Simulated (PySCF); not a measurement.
Gas-phase reaction: SnI₄ + SnF₂ → 2 SnI₂ + F₂

Computed with PySCF (xtb for GFN2) and rigid-rotor harmonic-oscillator thermochemistry at 1 bar. † marks an energy on the PBE0/def2-TZVP geometry and frequencies; other levels use their own. MP2 freezes the core. All species are closed-shell singlets. I, Sn: scalar-relativistic def2 core potential, no spin-orbit coupling. MP2 isn't extrapolated to the basis-set limit; its ΔH°(298 K) is 635.3 kJ in def2-SVP and 657.0 kJ in def2-TZVPP. The harmonic model lacks anharmonicity and excited electronic states, which grow with temperature; levels with a mode under 35 cm⁻¹ are left out. Soft modes under 120 cm⁻¹ make the harmonic entropy rough for SnI₄, SnI₂.

ΔH° and ΔS° at 298 K: GFN2-xTB 346 kJ, 143 J/K; HF/def2-TZVP† 642 kJ, 162 J/K; M06-2X/def2-TZVP† 648 kJ, 162 J/K; MP2/def2-SVP† 635 kJ, 162 J/K; MP2/def2-TZVPP† 657 kJ, 162 J/K; PBE0/def2-TZVP 597 kJ, 162 J/K.

### Question
With the heat capacities included, give log10 K (1 bar) at 500, 1000, 1200, 1800, 2500 K from GFN2-xTB, HF/def2-TZVP†, M06-2X/def2-TZVP†, MP2/def2-SVP†, MP2/def2-TZVPP†, PBE0/def2-TZVP.

### Answer
```json
[
 {"T (K)": "500", "GFN2-xTB": "-28.7", "HF/def2-TZVP†": "-58.7", "M06-2X/def2-TZVP†": "-59.3", "MP2/def2-SVP†": "-58.0", "MP2/def2-TZVPP†": "-60.2", "PBE0/def2-TZVP": "-54.0"},
 {"T (K)": "1000", "GFN2-xTB": "-10.9", "HF/def2-TZVP†": "-25.4", "M06-2X/def2-TZVP†": "-25.7", "MP2/def2-SVP†": "-25.1", "MP2/def2-TZVPP†": "-26.2", "PBE0/def2-TZVP": "-23.1"},
 {"T (K)": "1200", "GFN2-xTB": "-8.0", "HF/def2-TZVP†": "-19.9", "M06-2X/def2-TZVP†": "-20.1", "MP2/def2-SVP†": "-19.6", "MP2/def2-TZVPP†": "-20.6", "PBE0/def2-TZVP": "-18.0"},
 {"T (K)": "1800", "GFN2-xTB": "-3.2", "HF/def2-TZVP†": "-10.8", "M06-2X/def2-TZVP†": "-11.0", "MP2/def2-SVP†": "-10.6", "MP2/def2-TZVPP†": "-11.2", "PBE0/def2-TZVP": "-9.5"},
 {"T (K)": "2500", "GFN2-xTB": "-0.6", "HF/def2-TZVP†": "-5.8", "M06-2X/def2-TZVP†": "-5.9", "MP2/def2-SVP†": "-5.6", "MP2/def2-TZVPP†": "-6.1", "PBE0/def2-TZVP": "-4.8"}
]
```
